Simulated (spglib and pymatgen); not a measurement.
```cif
data_H4O20S4Sm4
_chemical_formula_sum 'Sm4 H4 S4 O20'
_space_group_name_H-M_alt 'P21/c'
_space_group_IT_number 14
_space_group_name_Hall '-P 2ybc'
_cell_length_a 4.49365
_cell_length_b 12.34664
_cell_length_c 7.04976
_cell_angle_alpha 90.000
_cell_angle_beta 111.201
_cell_angle_gamma 90.000
loop_
_space_group_symop_operation_xyz
  'x, y, z'
  '-x, -y, -z'
  '-x, y+1/2, -z+1/2'
  'x, -y+1/2, z+1/2'
loop_
_atom_site_label
_atom_site_type_symbol
_atom_site_symmetry_multiplicity
_atom_site_Wyckoff_symbol
_atom_site_fract_x
_atom_site_fract_y
_atom_site_fract_z
_atom_site_occupancy
Sm1 Sm 4 e 0.33960 0.43680 0.19790 1
H1 H 4 e 0.28810 0.65780 0.01590 1
S1 S 4 e 0.09550 0.14650 0.11400 1
O1 O 4 e 0.73840 0.41480 0.04540 1
O2 O 4 e 0.03480 0.09830 0.28950 1
O3 O 4 e 0.28100 0.24740 0.17820 1
O4 O 4 e 0.29610 0.06650 0.04780 1
O5 O 4 e 0.20300 0.83190 0.05650 1
```

Problem. How many optical modes are there at Γ, of which symmetry, and which show in IR and Raman spectra?

Solution. Point group 2/m, 32 atoms in the primitive cell, 96 modes. Γ = 24Ag + 24Bg + 24Au + 24Bu. Acoustic: Au + 2Bu. IR active: 23Au + 22Bu. Raman active: 24Ag + 24Bg. Silent: none. (Labels as in phonopy's character tables, standard setting.)

Structure: Materials Project mp-1005754, relaxed with DFT. By spglib and pymatgen, symprec 0.01 Å.
